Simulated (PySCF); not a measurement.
Gas-phase reaction: AlCl2 + Al + 2 F ⇌ 2 AlClF

Energies from PySCF, thermal terms from the rigid-rotor harmonic-oscillator model, ideal gas at 1 bar. The comparison is the NASA 1993 polynomial table, which mixes measured and estimated data. After a fit of one offset per element over all species, the range-separated, M06-2X, PBE0/def2-QZVP and CCSD(T)/def2-TZVPP enthalpies, where run, lie to one side of the table for AlCl2 (+44 kJ/mol), AlClF (+54 kJ/mol): a fault of the table's entry, another state or a shared error of the levels is possible; this was not checked at source. † marks an energy on the PBE0/def2-TZVP geometry and frequencies. CCSD(T) freezes the core. Open shells (unrestricted): AlCl2 (multiplicity 2), Al (multiplicity 2, electronic degeneracy 6), F (multiplicity 2, electronic degeneracy 6), AlClF (multiplicity 2). Spin-orbit splitting is ignored; it lowers the true energy and changes the entropy of Al, F. B3LYP is the form with VWN-RPA correlation. For this reaction the table lies outside the span of B3LYP, CCSD(T), M06-2X, MP2, PBE0, r2SCAN, ωB97M-V, ωB97X-V in their largest bases here; which side is off was not settled. CCSD(T) isn't extrapolated to the basis-set limit; its ΔH°(298 K) is -1028.1 kJ in def2-SVP and -1087.5 kJ in def2-TZVPP. The harmonic model lacks anharmonicity and excited electronic states, which grow with temperature; levels with a mode under 35 cm⁻¹ are left out. The table's entry may be an old estimate for AlCl2, AlClF (not checked at source).

log10 K (1 bar standard state):

```json
[
 {"T (K)": "1000", "table": "50.9", "B3LYP/def2-TZVP†": "46.1", "BLYP/def2-TZVP†": "47.0", "CCSD(T)/def2-SVP†": "42.5"},
 {"T (K)": "1200", "table": "40.5", "B3LYP/def2-TZVP†": "36.5", "BLYP/def2-TZVP†": "37.3", "CCSD(T)/def2-SVP†": "33.5"},
 {"T (K)": "1400", "table": "33.0", "B3LYP/def2-TZVP†": "29.6", "BLYP/def2-TZVP†": "30.3", "CCSD(T)/def2-SVP†": "27.0"},
 {"T (K)": "1600", "table": "27.4", "B3LYP/def2-TZVP†": "24.5", "BLYP/def2-TZVP†": "25.0", "CCSD(T)/def2-SVP†": "22.2"},
 {"T (K)": "2500", "table": "13.3", "B3LYP/def2-TZVP†": "11.4", "BLYP/def2-TZVP†": "11.8", "CCSD(T)/def2-SVP†": "10.0"}
]
```
Ten kJ in ΔG° is worth 0.52 decades in K at 1000 K and 0.21 at 2500 K.
